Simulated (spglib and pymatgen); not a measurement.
## Cs2As2Pd: a form to analyse

```cif
data_As8Cs8Pd4
_chemical_formula_sum 'Cs8 As8 Pd4'
_space_group_name_H-M_alt 'Cmcm'
_space_group_IT_number 63
_space_group_name_Hall '-C 2c 2'
_cell_length_a 7.08802
_cell_length_b 15.24379
_cell_length_c 6.38183
_cell_angle_alpha 90.000
_cell_angle_beta 90.000
_cell_angle_gamma 90.000
loop_
_atom_site_label
_atom_site_type_symbol
_atom_site_symmetry_multiplicity
_atom_site_Wyckoff_symbol
_atom_site_fract_x
_atom_site_fract_y
_atom_site_fract_z
_atom_site_occupancy
Cs1 Cs 4 c 0.00000 0.20815 0.25000 1
Cs2 Cs 4 c 0.00000 0.58624 0.25000 1
As1 As 8 g 0.33064 0.39964 0.25000 1
Pd1 Pd 4 a 0.00000 0.00000 0.00000 1
```

### Question
List the strongest reflections for Cu Kα radiation (λ = 1.54184 Å).

### Answer
Simulated powder pattern, Cu Kα, λ = 1.54184 Å (kinematic, ideal powder, no thermal factors, no anomalous dispersion; the 30 strongest lines at most, above 1 %, up to 2θ = 90°):

| 2θ (°) | I/Imax (%) | hkl |
|---|---|---|
| 11.61 | 21 | (020) |
| 13.78 | 22 | (110) |
| 25.13 | 26 | (200) |
| 25.69 | 100 | (131) |
| 27.96 | 22 | (002) |
| 31.16 | 47 | (221) |
| 31.30 | 11 | (112) |
| 31.96 | 26 | (150) |
| 34.56 | 7.6 | (240) |
| 35.55 | 24 | (132) |
| 36.73 | 14 | (042) |
| 38.12 | 8.9 | (061) |
| 39.81 | 13 | (222) |
| 41.17 | 7.3 | (311) |
| 45.64 | 16 | (062) |
| 45.85 | 8.2 | (171) |
| 48.11 | 18 | (133) |
| 48.30 | 20 | (312) |
| 48.76 | 26 | (350) |
| 51.52 | 11 | (223) |
| 55.12 | 8.2 | (421) |
| 56.71 | 12 | (281) |
| 57.15 | 10 | (352) |
| 57.79 | 8.1 | (004) |
| 62.53 | 5.7 | (282) |
| 67.57 | 5.6 | (154) |
| 70.53 | 6.1 | (531) |
| 71.62 | 6.0 | (283) |
| 78.92 | 12 | (354) |
| 87.05 | 5.7 | (3 11 2) |

Coordinates from mp-8857 of the Materials Project (computed, not measured). Worked out with spglib and pymatgen to 0.01 Å.
